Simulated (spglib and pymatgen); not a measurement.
## BaTbMn2O6 in Cmmm

```cif
data_Ba4Mn8O24Tb4
_chemical_formula_sum 'Ba4 Tb4 Mn8 O24'
_space_group_name_H-M_alt 'Cmmm'
_space_group_IT_number 65
_space_group_name_Hall '-C 2 2'
_cell_length_a 7.80605
_cell_length_b 7.94973
_cell_length_c 7.80753
_cell_angle_alpha 90.000
_cell_angle_beta 90.000
_cell_angle_gamma 90.000
loop_
_atom_site_label
_atom_site_type_symbol
_atom_site_symmetry_multiplicity
_atom_site_Wyckoff_symbol
_atom_site_fract_x
_atom_site_fract_y
_atom_site_fract_z
_atom_site_occupancy
Ba1 Ba 4 i 0.00000 0.24570 0.00000 1
Tb1 Tb 4 j 0.50000 0.26530 0.50000 1
Mn1 Mn 8 o 0.25140 0.00000 0.25830 1
O1 O 8 m 0.25000 0.25000 0.28680 1
O2 O 4 g 0.27170 0.00000 0.00000 1
O3 O 4 h 0.31000 0.50000 0.50000 1
O4 O 4 l 0.00000 0.50000 0.31310 1
O5 O 4 k 0.00000 0.00000 0.23860 1
```

Question: Decompose the zone-centre vibrations into irreducible representations and say which are IR or Raman active.

Answer: Point group mmm, 20 atoms in the primitive cell, 60 modes. Γ = 9Ag + 6B1g + 8B2g + 7B3g + 2Au + 9B1u + 9B2u + 10B3u. Acoustic: B1u + B2u + B3u. IR active: 8B1u + 8B2u + 9B3u. Raman active: 9Ag + 6B1g + 8B2g + 7B3g. Silent: 2Au. (Labels as in phonopy's character tables, standard setting.)

Coordinates from mp-558858 of the Materials Project (computed, not measured). Analysis: spglib and pymatgen, 0.01 Å.
